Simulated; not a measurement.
Worked example: self-consistent single point of CdS (R3m, 2 atoms in the cell) in the unnamed code.

Level of theory: PBE (plane waves, PAW; the unnamed code).

The change in words: lattice scaled by 0.98; kpoints.mp_grid.grid: 7 7 7 → 4 4 4. Reference geometry:
```
CELL_PARAMETERS angstrom
      0.00000     2.89545     2.89545
      2.89545     0.00000     2.89545
      2.89545     2.89545     0.00000
ATOMIC_POSITIONS crystal
  Cd 0.00498 0.00498 0.00498
  S  0.25000 0.25000 0.25000
```

Reference input (self-consistent single point, DFT, PBE, plane waves, default PAW files): basis.ecutwfc = 420 eV; kpoints.mp_grid.grid = 7 7 7; hamiltonian.xc = pbe; hamiltonian.pseudopotentials = {kind: paw} (the program's default PAW files); scf.occupations.method = fermi_dirac; scf.occupations.width = 0.02 eV. This run's input differs from it in these lines:

Input for the unnamed code:
```diff
@@ -2,5 +2,5 @@
   lattice:
-    - [0.000000, 2.895450, 2.895450]
-    - [2.895450, 0.000000, 2.895450]
-    - [2.895450, 2.895450, 0.000000]
+    - [0.000000, 2.837541, 2.837541]
+    - [2.837541, 0.000000, 2.837541]
+    - [2.837541, 2.837541, 0.000000]
   atoms:
@@ -11,3 +11,3 @@
 kpoints:
-  mp_grid: { grid: [7, 7, 7] }
+  mp_grid: { grid: [4, 4, 4] }
 hamiltonian:
```

Log, with long lists cut:

```
SCF iter   1: F=—  HF=-9157.617068 eV  |F-HF|=—  |Δ(HF+E_count)|=         —  Δρ=9.60e-4  dr2=5.25e-4  ethr=1.77e-3  ⟨swp⟩=5.8  Hψ=1118  notcnv=0
all-band conjugate gradients solve this SCF's bands
preconditioner: auto → none
SCF iter   2: F=—  HF=-9157.617612 eV  |F-HF|=—  |Δ(HF+E_count)|=   5.44e-4  Δρ=2.92e-4  dr2=2.54e-5  ethr=2.02e-6  ⟨swp⟩=2.0  Hψ=456  notcnv=0
SCF iter   3: F=—  HF=-9157.617643 eV  |F-HF|=—  |Δ(HF+E_count)|=   3.02e-5  Δρ=1.17e-4  dr2=3.85e-6  ethr=9.77e-8  ⟨swp⟩=2.7  Hψ=382  notcnv=0
SCF iter   4: F=—  HF=-9157.617668 eV  |F-HF|=—  |Δ(HF+E_count)|=   2.57e-5  Δρ=2.47e-5  dr2=2.75e-7  ethr=1.48e-8  ⟨swp⟩=2.0  Hψ=338  notcnv=0
iter 5 did not close the SCF: its close was put off for the readings that it lacked (scf_convergence_deferred on its scf_iter line)
SCF iter   5: F=-9157.617668 eV  HF=-9157.617668 eV  |F-HF|=1.88e-8  |Δ(HF+E_count)|=   4.16e-8  Δρ=1.29e-5  dr2=4.68e-8  ethr=1.06e-9  ⟨swp⟩=2.1  Hψ=326  notcnv=0
SCF iter   6: F=-9157.617668 eV  HF=-9157.617668 eV  |F-HF|=6.86e-10  |Δ(HF+E_count)|=   6.13e-9  Δρ=6.15e-6  dr2=1.08e-8  ethr=1.80e-10  ⟨swp⟩=2.0  Hψ=728  notcnv=0
SCF 1 converged in 6 iterations: F = -9157.617668 eV  dr2 = 1.08e-8
Free energy (F): -9157.617668 eV
Internal energy: -9157.617668 eV  (E = F + TS)
E sigma→0 (E₀):  -9157.617668 eV
Fermi energy:    8.825638 eV
--- Forces (eV/Å), atoms counted from 1 ---
  atom   1  Cd    -0.21485314    -0.21485314    -0.21485314
  atom   2  S      0.21485131     0.21485131     0.21485131
--- Stress (GPa, compression-positive) ---
        9.658024       1.111615       1.111615
        1.111615       9.658024       1.111615
        1.111615       1.111615       9.658024
  P = ⅓ Tr σ = 9.6580 GPa (96.580 kbar)
  The stress holds the Pulay correction. Without it, at fixed plane waves, as pw.x and ABINIT print it: P = 9.6172 GPa
```

The run converged in 6 iterations. Against the reference run the free energy goes up by 79.2 meV/atom, the pressure goes from 4.43 to 9.66 GPa, the largest force goes from 0.309 to 0.372 eV/Å and the gap on the mesh goes from 1.186 to 1.304 eV.

The starting cell has typed, rounded lattice constants, without a prior relaxation at this level. Its lattice was rescaled by up to half a per cent. One atom was moved a little off its site on purpose. For this run, on top of that: lattice scaled by 0.98. With a pressure of about 10 GPa the cell is away from its equilibrium volume at this level. The unnamed code's pressure includes its estimate of the finite-basis (Pulay) stress.
